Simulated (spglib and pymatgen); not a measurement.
## Y(Ni2As)2: a form to analyse

The cell below is in an arbitrary setting: basis, origin, orientation and order of atoms are not standard.

```yaml
crystal:
  lattice:
    - [-7.20677, 7.20677, 0.00000]
    - [7.20677, 0.00000, 3.73949]
    - [0.00000, 7.20677, 0.00000]
  atoms:
    - { symbol: As, position: [0.32019, 0.73699, 0.34908] }
    - { symbol: As, position: [0.75673, 0.23699, 0.41254] }
    - { symbol: As, position: [0.75673, 0.73699, 0.34908] }
    - { symbol: As, position: [0.32019, 0.23699, 0.28562] }
    - { symbol: Ni, position: [0.62680, 0.73699, 0.91381] }
    - { symbol: Ni, position: [0.45012, 0.23699, 0.59049] }
    - { symbol: Ni, position: [0.45012, 0.73699, 0.78435] }
    - { symbol: Ni, position: [0.62680, 0.23699, 0.10767] }
    - { symbol: Ni, position: [0.19153, 0.23699, 0.10767] }
    - { symbol: Ni, position: [0.19153, 0.73699, 0.78435] }
    - { symbol: Ni, position: [0.88539, 0.73699, 0.91381] }
    - { symbol: Ni, position: [0.88539, 0.23699, 0.59049] }
    - { symbol: Y, position: [0.03846, 0.73699, 0.34908] }
    - { symbol: Y, position: [0.03846, 0.23699, 0.84908] }
```

Find the space group, the conventional cell and the occupied Wyckoff positions.

Tetragonal, point group 4/mmm, Pearson symbol tP14; the primitive cell holds 14 atoms. Sites, in one of the equivalent choices of origin:

Space group P4₂/mnm (No. 136); a = b = 7.207 Å, c = 3.739 Å, α = β = γ = 90.00°

```tsv
atom	site	symmetry	x	y	z
Y	2b	m.mm	0.0000	0.0000	0.5000
Ni	8i	m..	0.0883	0.3469	0.0000
As	4g	m.2m	0.2817	0.2817	0.5000
```

Coordinates from mp-1104069 of the Materials Project (computed, not measured). Analysis: spglib and pymatgen, 0.01 Å.
